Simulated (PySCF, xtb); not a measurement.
1,1-difluoropropane (C3H6F2), SMILES FC(F)CC. Other conformers were not sampled.

Harmonic wavenumbers (cm⁻¹) from GFN2-xTB (xtb 6.7.1) at its own minimum, in rising order: 94, 207, 235, 356, 459, 643, 812, 884, 976, 1009, 1104, 1125, 1129, 1238, 1284, 1286, 1324, 1415, 1455, 1492, 1495, 2883, 2997, 3003, 3050, 3051, 3053.

**Question.** What does PBE-D3(BJ)/def2-SVP (PySCF) give at its own minimum? (The exact figures need the calculation; the answer reports its results.)

**Answer.** 113, 218, 244, 383, 492, 669, 766, 861, 968, 980, 1086, 1117, 1129, 1241, 1319, 1341, 1349, 1363, 1400, 1417, 1438, 2964, 2988, 2990, 3037, 3082, 3082. Paired by order, the mean absolute difference is 29 cm⁻¹ and the zero-point energies are 54.4 and 54.4 kcal/mol.
